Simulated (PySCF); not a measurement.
C4H7FO, SMILES O[C@H]1C[C@@H](F)C1. Atoms are numbered in the order given.

```xyz
13

O     -1.9356    -0.7340     0.7744
C     -0.8701    -0.6846    -0.1207
C      0.5100    -0.7801     0.5374
C      0.9996     0.2594    -0.4702
F      1.8473     1.2213     0.0025
C     -0.4496     0.6789    -0.7151
H     -2.7562    -0.6787     0.2741
H     -0.9766    -1.4432    -0.9204
H      1.0129    -1.7550     0.6017
H      0.4564    -0.3206     1.5359
H      1.4672    -0.1956    -1.3597
H     -0.7194     1.4755    -0.0053
H     -0.7648     0.9565    -1.7315
```

Geometry: PBE0-D3(BJ)/def2-SVP. The structure was generated by enumeration; whether it is a known compound was not checked. The values are those of a single conformer.

All values below come from HF/pcSseg-1 run with PySCF.

GIAO shieldings, no solvent; atoms listed in one row are averaged. δ = σ(ref) − σ: ¹⁷O against H2O (σ = 333.0 ppm); ¹³C against TMS (σ = 192.6 ppm); ¹⁹F against CFCl3 (σ = 238.5 ppm); ¹H against TMS (σ = 31.99 ppm), references at their B3LYP-D3(BJ)/def2-TZVP geometries, non-relativistic.

Estimate the chemical shifts. (An estimate is asked for; the answer gives what the named calculation found.)


```tsv
nucleus	atoms	count	δ (ppm)
¹⁷O	O1	1	38.9
¹³C	C4	1	71.5
¹³C	C2	1	52.8
¹³C	C6	1	40.9
¹³C	C3	1	39.1
¹⁹F	F5	1	-164.2
¹H	H11	1	4.29
¹H	H8	1	3.41
¹H	H9	1	2.84
¹H	H13	1	2.66
¹H	H10	1	2.64
¹H	H12	1	2.45
¹H	H7	1	1.14
```
